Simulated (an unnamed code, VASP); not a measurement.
# Sn2Ge in two plane-wave programs

Aim: how closely do two programs agree when they are given the same cell, functional and k mesh? The cell is generated by rule, not measured, and may not be a known phase. The cell is taken from a series of runs on this material, whose earlier steps may have relaxed, scaled, displaced or heated it; both programs get it as it stands.

Calculated with the unnamed code; plane waves, with VASP 6.6.1 beside it; LDA.

The structure was built from a prototype and need not be the compound's stable phase.

## Step 1: The structure

It takes space group Ccce (No. 68, orthorhombic). The conventional cell has a = 8.309 Å, b = 8.309 Å, c = 11.751 Å, α = 90.00°, β = 90.00°, γ = 90.00°. Nearest to Ge lie 4 Sn at 2.54 to 2.61 Å. Sn has 2 Ge at 2.61 Å nearest. Sn has 2 Ge at 2.54 Å nearest. Farther neighbours are not listed.

Structure file:

```cif
data_structure
_symmetry_space_group_name_H-M 'P 1'
_symmetry_Int_Tables_number 1
_cell_length_a 5.8755
_cell_length_b 5.8755
_cell_length_c 11.7510
_cell_angle_alpha 90.000
_cell_angle_beta 90.000
_cell_angle_gamma 90.000
_cell_volume 405.67
loop_
_atom_site_label
_atom_site_type_symbol
_atom_site_fract_x
_atom_site_fract_y
_atom_site_fract_z
_atom_site_occupancy
Ge1 Ge 0.00000 0.00000 0.50000 1
Ge2 Ge 0.00000 0.00000 0.00000 1
Ge3 Ge 0.50000 0.50000 0.25000 1
Ge4 Ge 0.50000 0.50000 0.75000 1
Sn5 Sn 0.32221 0.17779 0.12500 1
Sn6 Sn 0.17779 0.32221 0.62500 1
Sn7 Sn 0.67779 0.82221 0.12500 1
Sn8 Sn 0.82221 0.67779 0.62500 1
Sn9 Sn 0.75000 0.25000 0.37500 1
Sn10 Sn 0.75000 0.25000 0.87500 1
Sn11 Sn 0.25000 0.75000 0.37500 1
Sn12 Sn 0.25000 0.75000 0.87500 1
```

## Step 2: VASP: single point, LDA, pair 1

A single point takes one fixed geometry, so differences don't come from the geometry; what else differs is listed under the comparison.

Lines of VASP's logs that name or quote its potential files are left out.

INCAR

```
SYSTEM = Sn2Ge
PREC = Accurate
ENCUT = 500
EDIFF = 1E-06
NELM = 120
ISMEAR = 1
SIGMA = 0.2
LREAL = .FALSE.
ALGO = Normal
GGA = CA
NBANDS = 104
LORBIT = 11
LWAVE = .FALSE.
LCHARG = .FALSE.
ISIF = 2
LASPH = .TRUE.
GGA_COMPAT = .FALSE.
KPAR = 2
```

POSCAR

```
Sn2Ge
1.0
    5.8755194800      0.0000000000      0.0000000000
    0.0000000000      5.8755194800      0.0000000000
    0.0000000000      0.0000000000     11.7510389600
Ge Sn
4 8
Direct
    0.0000000000      0.0000000000      0.5000000000
    0.0000000000      0.0000000000      0.0000000000
    0.5000000000      0.5000000000      0.2500000000
    0.5000000000      0.5000000000      0.7500000000
    0.3222087758      0.1777912242      0.1250000000
    0.1777912242      0.3222087758      0.6250000000
    0.6777912242      0.8222087758      0.1250000000
    0.8222087758      0.6777912242      0.6250000000
    0.7500000000      0.2500000000      0.3750000000
    0.7500000000      0.2500000000      0.8750000000
    0.2500000000      0.7500000000      0.3750000000
    0.2500000000      0.7500000000      0.8750000000
```

KPOINTS

```
Automatic mesh
0
Gamma
6 6 4
0 0 0
```

The projector-augmented-wave data sets are Ge_d and Sn_d (LDA family, release 64).

Run with:

```sh
$ mpirun -np 2 vasp_std
```

Numbers of over 12 decimals in the logs are rounded to 6 here.

The program printed:

```text
[banner, memory and clock lines left out]
running    2 mpi-ranks, on    1 nodes
 distrk:  each k-point on    1 cores,    2 groups
 distr:  one band on    1 cores,    1 groups

 POSCAR found type information on POSCAR GeSn
 POSCAR found :  2 types and      12 ions
 LDA part: xc-table for (Slater(with rela. corr.)+CA(PZ))
 , standard interpolation
 POSCAR, INCAR and KPOINTS ok, starting setup
 FFT: planning ... GRIDC
 FFT: planning ... GRID_SOFT
 FFT: planning ... GRID
 WAVECAR not read
 entering main loop
       N       E                     dE             d eps       ncg     rms          rms(c)
DAV:   1     0.215857400127E+04    0.21586E+04   -0.77042E+04  9840   0.291E+03
DAV:   2     0.466146632689E+03   -0.16924E+04   -0.16290E+04  8112   0.923E+02
DAV:   3     0.364264531156E+01   -0.46250E+03   -0.44870E+03  8312   0.284E+02
DAV:   4    -0.474899243494E+02   -0.51133E+02   -0.49727E+02  9272   0.102E+02
DAV:   5    -0.497069138328E+02   -0.22170E+01   -0.22006E+01  8968   0.228E+01    0.740E+00
DAV:   6    -0.489186535895E+02    0.78826E+00   -0.15275E+00 11232   0.668E+00    0.370E+00
DAV:   7    -0.487670532633E+02    0.15160E+00   -0.93295E-01  9152   0.377E+00    0.745E-01
DAV:   8    -0.487594456227E+02    0.76076E-02   -0.15674E-01  9296   0.258E+00    0.351E-01
DAV:   9    -0.487603258180E+02   -0.88020E-03   -0.21786E-02  9248   0.830E-01    0.134E-01
DAV:  10    -0.487603745058E+02   -0.48688E-04   -0.22208E-03 12008   0.267E-01    0.666E-02
DAV:  11    -0.487603645766E+02    0.99292E-05   -0.21641E-04  9008   0.988E-02    0.136E-02
DAV:  12    -0.487603655335E+02   -0.95689E-06   -0.46499E-05 11152   0.382E-02    0.726E-03
DAV:  13    -0.487603664388E+02   -0.90529E-06   -0.65314E-06  7840   0.148E-02
   1 F= -.48760366E+02 E0= -.48757693E+02  d E =-.801963E-02
```

OUTCAR, selected parts (step 2):

```text
ion  position               nearest neighbor table
   1  0.000  0.000  0.500-   9 2.54  11 2.54   6 2.61   8 2.61
   2  0.000  0.000  0.000-  10 2.54  12 2.54   5 2.61   7 2.61
   3  0.500  0.500  0.250-   9 2.54  11 2.54   5 2.61   7 2.61
   4  0.500  0.500  0.750-  10 2.54  12 2.54   6 2.61   8 2.61
   5  0.322  0.178  0.125-   2 2.61   3 2.61   7 2.95
   6  0.178  0.322  0.625-   1 2.61   4 2.61   8 2.95
   7  0.678  0.822  0.125-   2 2.61   3 2.61   5 2.95
   8  0.822  0.678  0.625-   1 2.61   4 2.61   6 2.95
   9  0.750  0.250  0.375-   1 2.54   3 2.54
  10  0.750  0.250  0.875-   2 2.54   4 2.54
  11  0.250  0.750  0.375-   1 2.54   3 2.54
  12  0.250  0.750  0.875-   2 2.54   4 2.54

  LATTYP: Found a simple tetragonal cell.
 ALAT       =     5.8755194800
 C/A-ratio  =     2.0000000000

 Subroutine GETGRP returns: Found  8 space group operations
 (whereof  2 operations were pure point group operations)

The static configuration has the point symmetry C_2 .
 The point group associated with its full space group is D_2h.

 Found     39 irreducible k-points:

   k-points           NKPTS =     39   k-points in BZ     NKDIM =     39   number of bands    NBANDS=    104

   dimension x,y,z NGX =    48 NGY =   48 NGZ =   90
   dimension x,y,z NGXF=    96 NGYF=   96 NGZF=  180

   ENCUT  =  500.0 eV  36.75 Ry    6.06 a.u.  10.71 10.71 21.42*2*pi/ulx,y,z

   NELECT =     168.0000    total number of electrons

 k-points in reciprocal lattice and weights: Automatic mesh
   0.00000000  0.00000000  0.00000000       0.007
   0.16666667  0.00000000  0.00000000       0.028
   0.33333333  0.00000000  0.00000000       0.028
   0.50000000  0.00000000  0.00000000       0.014
   0.16666667  0.16666667  0.00000000       0.014
  -0.16666667  0.16666667  0.00000000       0.014
   0.33333333  0.16666667  0.00000000       0.028
  -0.16666667  0.33333333  0.00000000       0.028
   0.50000000  0.16666667  0.00000000       0.028
[...]
0.50000000  0.33333333  0.50000000       0.028
   0.50000000  0.50000000  0.50000000       0.007

 average (electrostatic) potential at core
       1 -76.1252       2 -76.1252       3 -76.1252       4 -76.1252       5-102.6513
       6-102.6513       7-102.6513       8-102.6513       9-102.7537      10-102.7537
      11-102.7537      12-102.7537

 E-fermi :   4.1313

 k-point     1 :       0.0000    0.0000    0.0000
  band No.  band energies     occupation
    ...
     80       3.1848      2.00000
     81       3.2304      2.00000
     82       3.8740      2.06984
     83       3.9826      1.94823
     84       4.1517      0.82875
     85       4.3217     -0.03874
     86       4.3544     -0.06667
     87       4.4187     -0.06071
     88       4.5579     -0.01017
     89       4.9730     -0.00000
    ...

 k-point     2 :       0.1667    0.0000    0.0000
  band No.  band energies     occupation
    ...
     81       3.2437      2.00000
     82       3.4880      2.00005
     83       3.6413      2.00289
     84       3.7609      2.02501
     85       3.8317      2.05548
     86       4.6912     -0.00055
     87       4.8499     -0.00000
     88       4.9284     -0.00000
     89       5.2418     -0.00000
     90       5.2870     -0.00000
    ...

 k-point     3 :       0.3333    0.0000    0.0000
  band No.  band energies     occupation
    ...
     80       2.9564      2.00000
     81       3.0239      2.00000
     82       3.2769      2.00000
     83       3.3538      2.00000
     84       4.1361      0.95978
     85       4.2385      0.22145
     86       4.2502      0.16525
     87       4.6546     -0.00136
     88       4.9349     -0.00000
     89       5.3821     -0.00000
    ...

  Total       -0.7761704     -0.7761704     -2.3432646     -4.9918980      0.0000000      0.0000000
  in kB       -3.0654825     -3.0654825     -9.2547160    -19.7154854      0.0000000      0.0000000
  external PRESSURE =      -5.1285603 kB  Pullay stress =       0.0000000 kB

  energy-cutoff  :      500.00
  volume of cell :      405.67
      direct lattice vectors                 reciprocal lattice vectors
     5.875519480  0.000000000  0.000000000     0.170197717  0.000000000  0.000000000
     0.000000000  5.875519480  0.000000000     0.000000000  0.170197717  0.000000000
     0.000000000  0.000000000 11.751038960     0.000000000  0.000000000  0.085098858

 POSITION                                       TOTAL-FORCE (eV/Angst)
 -----------------------------------------------------------------------------------
      0.00000      0.00000      5.87552        -0.000000      0.000000      0.448782
      0.00000      0.00000      0.00000        -0.000000      0.000000      0.448782
      2.93776      2.93776      2.93776        -0.000000      0.000000     -0.448782
      2.93776      2.93776      8.81328        -0.000000      0.000000     -0.448782
      1.89314      1.04462      1.46888         0.439120     -0.439120     -0.000000
      1.04462      1.89314      7.34440        -0.439120      0.439120     -0.000000
      3.98238      4.83090      1.46888        -0.439120      0.439120     -0.000000
      4.83090      3.98238      7.34440         0.439120     -0.439120     -0.000000
      4.40664      1.46888      4.40664        -0.000000      0.000000     -0.000000
      4.40664      1.46888     10.28216        -0.000000      0.000000     -0.000000
      1.46888      4.40664      4.40664        -0.000000      0.000000     -0.000000
      1.46888      4.40664     10.28216        -0.000000      0.000000     -0.000000
 -----------------------------------------------------------------------------------
    total drift:                                0.000000      0.000000     -0.000000

  FREE ENERGIE OF THE ION-ELECTRON SYSTEM (eV)
  ---------------------------------------------------
  free  energy   TOTEN  =       -48.7603664388 eV

  energy  without entropy=      -48.7523468077  energy(sigma->0) =      -48.75769323

 total charge
# of ion       s       p       d       tot
------------------------------------------
    1        1.220   1.155  10.025  12.400
    2        1.220   1.155  10.025  12.400
    3        1.220   1.155  10.025  12.400
    4        1.220   1.155  10.025  12.400
    5        1.251   1.030   9.969  12.249
    6        1.251   1.030   9.969  12.249
    7        1.251   1.030   9.969  12.249
    8        1.251   1.030   9.969  12.249
    9        1.256   1.014   9.961  12.232
   10        1.256   1.014   9.961  12.232
   11        1.256   1.014   9.961  12.232
   12        1.256   1.014   9.961  12.232
--------------------------------------------------
tot         14.910  12.797 119.818 147.525

[... 3 further parts left out ...]
```

The run ends at a pressure of -0.51 GPa, with forces up to 0.62 eV/Å.

## Step 3: unnamed code: single point, LDA, pair 1

The unnamed code runs on its default PAW (the set named soft_2) files.

The same cell, functional (in two slightly different forms), mesh and smearing now go to the unnamed code, which takes its cutoff from its data sets.

input.yaml

```yaml
crystal:
  lattice:
    - [5.87551948, 0.0, 0.0]
    - [0.0, 5.87551948, 0.0]
    - [0.0, 0.0, 11.75103896]
  atoms:
    - { symbol: Ge, position: [0.0, 0.0, 0.5] }
    - { symbol: Ge, position: [0.0, 0.0, 0.0] }
    - { symbol: Ge, position: [0.5, 0.5, 0.25] }
    - { symbol: Ge, position: [0.5, 0.5, 0.75] }
    - { symbol: Sn, position: [0.3222087758, 0.1777912242, 0.125] }
    - { symbol: Sn, position: [0.1777912242, 0.3222087758, 0.625] }
    - { symbol: Sn, position: [0.6777912242, 0.8222087758, 0.125] }
    - { symbol: Sn, position: [0.8222087758, 0.6777912242, 0.625] }
    - { symbol: Sn, position: [0.75, 0.25, 0.375] }
    - { symbol: Sn, position: [0.75, 0.25, 0.875] }
    - { symbol: Sn, position: [0.25, 0.75, 0.375] }
    - { symbol: Sn, position: [0.25, 0.75, 0.875] }
kpoints:
  mp_grid: { grid: [6, 6, 4] }
hamiltonian:
  xc: lda
scf:
  occupations: { method: methfessel_paxton, width: 0.2 }
output:
  forces: true
  stress: true
  eigenvalues: true
```

Run with:

```sh
$ dft run input.yaml --threads 8 --pin off --max-ram 14336MiB --backend cpu --events-out ev --progress --plain --runs-dir out
```

The program printed:

```text
Engine: dft, aarch64-unknown-linux-gnu
Pseudopotentials: kind: paw
Pseudopotential: Ge, paw, valence charge 14, recommended cutoff 420 eV (normal), Ge.paw
Pseudopotential: Sn, paw, valence charge 14, recommended cutoff 420 eV (normal), Sn.paw
Functional definition: SPW92
  exchange = slater_x
  correlation = pw_c
Crystal: 12 atoms, lattice volume = 405.666 Å³
Basis set: ecut = 420 eV, 7891 PW (Γ)
Bands: 101, of which v1, the nominal top of the filled ones, is band 84 counted from 1 (83 counted from 0)
Symmetry: 8 space group operations
Space group: Ccce (ITA 68), of the structure as read, at distance tolerance 7.4e-5 Å
k-points: 39 of 144
Non-local potential: Ge, projectors of the file, l = 0: 2, l = 1: 2, l = 2: 3, l = 3: 1
Non-local potential: Sn, projectors of the file, l = 0: 2, l = 1: 2, l = 2: 2, l = 3: 2
PAW form: soft (Blöchl's): semilocal exchange-correlation on the pseudo side does not see the compensation charge
PAW frozen core: Ge, regenerated for the run's functional, and the local potential with it (the file was generated under x = pbe(κ = 0.804, μ = 0.219515), c = pbe(β = 0.066725))
PAW frozen core: Sn, regenerated for the run's functional, and the local potential with it (the file was generated under x = pbe(κ = 0.804, μ = 0.219515), c = pbe(β = 0.066725))
PAW one-centre angular grid: Ge, 590 points (default); XC on 64 Gauss nodes
PAW one-centre angular grid: Sn, 590 points (default); XC on 64 Gauss nodes
Initial density: superposition of atomic densities (neutral atoms: chi_scale 0, normalization atom), corrected by the library's trained network
Initial wavefunctions: pseudopotential atomic-orbital guess
Functional: x = slater, c = lda
SCF iter   1: F=—  HF=-63891.258800 eV  |F-HF|=—  |Δ(HF+E_count)|=         —  Δρ=5.29e-3  dr2=7.63e-2  ethr=1.77e-3  ⟨swp⟩=6.8  Hψ=16835  notcnv=0
preconditioner: auto → LDOS  [metal: Δε(μ)=0.017 eV  Ē_g=6.981 eV  σ=0.200 eV  W_gap=0.07  n_scr=76 (ndim 8)  ℏωp=12.8 eV  f_vac=0.056  D(μ)=8.37/eV (n_scr^D=54)  β→1.0]
SCF iter   2: F=—  HF=-63891.241475 eV  |F-HF|=—  |Δ(HF+E_count)|=   1.73e-2  S|Δr|=    0.00e0  Δρ=2.60e-3  dr2=2.34e-2  ethr=4.54e-5  ⟨swp⟩=2.0  Hψ=7848  notcnv=0
SCF iter   3: F=—  HF=-63891.227752 eV  |F-HF|=—  |Δ(HF+E_count)|=   1.37e-2  S|Δr|=    0.00e0  Δρ=6.47e-4  dr2=1.57e-3  ethr=1.39e-5  ⟨swp⟩=2.0  Hψ=6978  notcnv=0
SCF iter   4: F=—  HF=-63891.227262 eV  |F-HF|=—  |Δ(HF+E_count)|=   4.90e-4  S|Δr|=    0.00e0  Δρ=1.85e-4  dr2=1.30e-4  ethr=9.35e-7  ⟨swp⟩=2.0  Hψ=6996  notcnv=0
SCF iter   5: F=—  HF=-63891.227191 eV  |F-HF|=—  |Δ(HF+E_count)|=   7.13e-5  S|Δr|=    0.00e0  Δρ=4.87e-5  dr2=1.55e-5  ethr=7.74e-8  ⟨swp⟩=2.0  Hψ=7015  notcnv=0
SCF iter   6: F=—  HF=-63891.227137 eV  |F-HF|=—  |Δ(HF+E_count)|=   5.33e-5  S|Δr|=    0.00e0  Δρ=1.29e-5  dr2=8.15e-7  ethr=9.23e-9  ⟨swp⟩=2.0  Hψ=6997  notcnv=0
SCF iter   7: F=—  HF=-63891.227137 eV  |F-HF|=—  |Δ(HF+E_count)|=   2.21e-8  S|Δr|=    0.00e0  Δρ=4.56e-6  dr2=1.13e-7  ethr=5.95e-11  ⟨swp⟩=11.6  Hψ=20039  notcnv=0
SCF iter   8: F=-63891.227137 eV  HF=-63891.227137 eV  |F-HF|=1.83e-9  |Δ(HF+E_count)|=   3.03e-8  S|Δr|=    0.00e0  Δρ=1.05e-6  dr2=4.65e-9  ethr=5.95e-11  ⟨swp⟩=4.8  Hψ=11820  notcnv=0
SCF 1 converged in 8 iterations: F = -63891.227137 eV  dr2 = 4.65e-9
  greatest PAW one-centre occupation: 0.998 electrons in one spin orbital (limit 2), on the Ge atom at site 2 (counted from 0), in its partial waves of l = 2
SCF converged after 8 iterations
Stability not checked: this state was not tested for a lower state beside it, because cold or Methfessel-Paxton smearing, or corrected tetrahedra, fill the levels in a way that the test cannot read (fill_not_monotonic; see scf.lower_state_search)
Free energy (F): -63891.227137 eV
Harris-Foulkes:  -63891.227137 eV  (|F-HF|=1.83e-9)
Internal energy: -63891.218804 eV  (E = F + TS)
E sigma→0 (E₀):  -63891.225054 eV
Entropy (-TS):   -0.008333 eV (-0.694 meV/atom)
Fermi energy:    6.363934 eV
--- Per-component energies (eV) ---
  E_band       = -1871.685899
  E_kinetic    = 1942.561148
  E_local      = -20899.894327  (includes V_loc(G=0)·N_el)
  E_nonlocal   = 1455.155141
  E_hartree    = 10379.538045
  E_xc         = -3327.144251
  E_vxc        = -1040.976766  (∫ρ·V_xc dr)
  E_paw        = -39711.846135  (= ΣΔE_a)
  E_vpaw       = -4087.605189  (= ΣTr[D̂ρ^β])
  E_aug_tail   = 0.001394  (compensation charges beyond the density's cutoff)
  E_ewald      = -13740.622310
  E_core_change = 11.032491  (= ΣΔE_core)
  E_smearing   = -0.008333  (= −TS)
  E_closure    = -0.000000  (closes the sum)
  Σ components = -63891.227137   (vs F -63891.227137, Δ=0.00e0)
--- Forces (eV/Å), atoms counted from 1 ---
  atom   1  Ge     0.00000000     0.00000000     0.44831475
  atom   2  Ge     0.00000000     0.00000000     0.44831475
  atom   3  Ge     0.00000000     0.00000000    -0.44831475
  atom   4  Ge     0.00000000     0.00000000    -0.44831475
  atom   5  Sn     0.43645035    -0.43645035     0.00000000
  atom   6  Sn    -0.43645035     0.43645035     0.00000000
  atom   7  Sn    -0.43645035     0.43645035     0.00000000
  atom   8  Sn     0.43645035    -0.43645035     0.00000000
  atom   9  Sn     0.00000000     0.00000000     0.00000000
  atom  10  Sn     0.00000000     0.00000000     0.00000000
  atom  11  Sn     0.00000000     0.00000000     0.00000000
  atom  12  Sn     0.00000000     0.00000000     0.00000000
  max |Σ_I F_I| component: 1.11e-16 eV/Å
--- Stress (GPa, compression-positive) ---
       -0.274478      -1.959865       0.000000
       -1.959865      -0.274478       0.000000
        0.000000       0.000000      -0.885059
  P = ⅓ Tr σ = -0.4780 GPa (-4.780 kbar)
--- Band table (eV; the first three rows and the last of 39) ---
  k-point 0: bands = [... 80 lower, 5.4623, 6.1048, 6.2151, 6.3865, 6.5597, 6.5889, 6.6531, 6.7827, ... 13 higher]
  k-point 1: bands = [... 80 lower, 5.3715, 5.9070, 5.9546, 6.3652, 6.4300, 6.7608, 6.9727, 7.1564, ... 13 higher]
  k-point 2: bands = [... 80 lower, 5.4798, 5.4798, 6.3089, 6.3089, 6.4356, 6.4356, 7.2530, 7.2530, ... 13 higher]
  k-point 38: bands = [... 80 lower, 5.9515, 5.9515, 6.6047, 6.6047, 7.4108, 7.4108, 7.4345, 7.4345, ... 13 higher]
```

Run time: 13 s. Hardware: 8 threads of Arm Neoverse V2, shared host; peak memory 2.5 GiB.

The run ends at a pressure of -0.48 GPa, with forces up to 0.62 eV/Å.

## Step 4: Comparison

Known differences besides the potentials themselves: the two LDA forms differ slightly; the cutoff is 420 eV in the unnamed code and 500 eV in VASP; VASP's log shows a relativistic correction to its local exchange, the unnamed code's none. Total energies have different zeros and are not compared.

Both answers:

```csv
quantity,unnamed code,VASP,difference
pressure (GPa),-0.48,-0.51,+0.03
```

Forces on 7 of the 12 atoms, those with the largest forces and the largest differences (eV/Å; atoms numbered as in POSCAR):

```csv
atom,"unnamed code x, y, z","VASP x, y, z"
Ge2,"0.000, 0.000, 0.448","0.000, 0.000, 0.449"
Ge3,"0.000, 0.000, -0.448","0.000, 0.000, -0.449"
Ge4,"0.000, 0.000, -0.448","0.000, 0.000, -0.449"
Sn5,"0.436, -0.436, 0.000","0.439, -0.439, 0.000"
Sn6,"-0.436, 0.436, 0.000","-0.439, 0.439, 0.000"
Sn7,"-0.436, 0.436, 0.000","-0.439, 0.439, 0.000"
Sn8,"0.436, -0.436, 0.000","0.439, -0.439, 0.000"
```

The forces differ by 1.3 meV/Å r.m.s., which is 0.5 % of the r.m.s. force of 0.255 eV/Å (both taken over all components).

(Continued in part 2 of 2.)

[Lines on the potential files, build, host, timing and source positions are cut from VASP's logs without a mark.]

[Logs are printed without paths, hosts, clocks, repeated set-up lines and the standing remarks that a program may print on its own settings, such as how far it seeks lower states.]

[Hosts, paths, dates, database ids (printed as entryN), source tags and the programs' standing remarks are cut or masked in the printed files.]

[VASP runs that did not converge can be left out without a line of their own.]
